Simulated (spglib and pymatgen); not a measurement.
Simulated powder pattern, Cu Kα, λ = 1.54184 Å (kinematic, ideal powder, no thermal factors, no anomalous dispersion; the 14 strongest lines at most, above 1 %, up to 2θ = 90°):

| 2θ (°) | I/Imax (%) |
|---|---|
| 31.21 | 12 |
| 35.43 | 70 |
| 42.78 | 79 |
| 45.53 | 100 |
| 47.43 | 23 |
| 52.22 | 34 |
| 57.40 | 15 |
| 63.81 | 29 |
| 75.15 | 14 |
| 77.57 | 19 |
| 79.90 | 21 |
| 83.23 | 15 |
| 86.90 | 14 |
| 89.66 | 8.4 |

**Question.** Pick the candidate that matches the pattern.
A. FeNi3, I4/mmm (No. 139), a = b = 3.5340 Å, c = 7.0792 Å, α = β = γ = 90.00°
B. V3Fe, Fm-3m (No. 225), a = b = c = 5.7981 Å, α = β = γ = 90.00°
C. Fe7Co, Im-3m (No. 229), a = b = c = 5.6862 Å, α = β = γ = 90.00°
D. FeB, I4₁/amd, origin choice 1 (No. 141), a = b = 2.9175 Å, c = 15.3335 Å, α = β = γ = 90.00°

**Answer.** D, FeB, I4₁/amd, origin choice 1 (No. 141), a = b = 2.9175 Å, c = 15.3335 Å, α = β = γ = 90.00°

Other candidates: FeNi3, DFT-relaxed, Materials Project mp-1007855; V3Fe, DFT-relaxed, Materials Project mp-1187697; Fe7Co, DFT-relaxed, Materials Project mp-1080603.

Structure: Materials Project mp-1080525, relaxed with DFT. (spglib and pymatgen; tolerance 0.01 Å.)
